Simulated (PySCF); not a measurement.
Gas-phase reaction: GeO2 → GeO + O

Method: PySCF energies plus ideal-gas RRHO corrections (1 bar). † marks an energy on the PBE0/def2-TZVP geometry and frequencies; other levels use their own. MP2 freezes the core. 6-31G* has spherical d functions here. Open shells (unrestricted): O (multiplicity 3); the rest are closed-shell singlets. Spin-orbit splitting is ignored; it lowers the true energy and changes the entropy of O. B3LYP is the form with VWN-RPA correlation. Ge: all electrons, no relativistic terms. GeO2: computed as isolated molecules; such fragments, hydroxides, amides, oligomers or adducts are transient or little studied in the gas. MP2 isn't extrapolated to the basis-set limit.

MP2/def2-TZVPP† gives ΔH°(298 K) = 342 kJ.

Question: What do r2SCAN/def2-TZVP†, HF/6-31G*, B3LYP/def2-TZVP† give?

Answer: r2SCAN/def2-TZVP†: 319 kJ; HF/6-31G*: 0 kJ; B3LYP/def2-TZVP†: 285 kJ. For scale, ΔH°(298 K) is 342 kJ at this level, 286 kJ at ωB97M-V/def2-TZVP†, and runs from 0 to 641 kJ over the 20 levels computed.
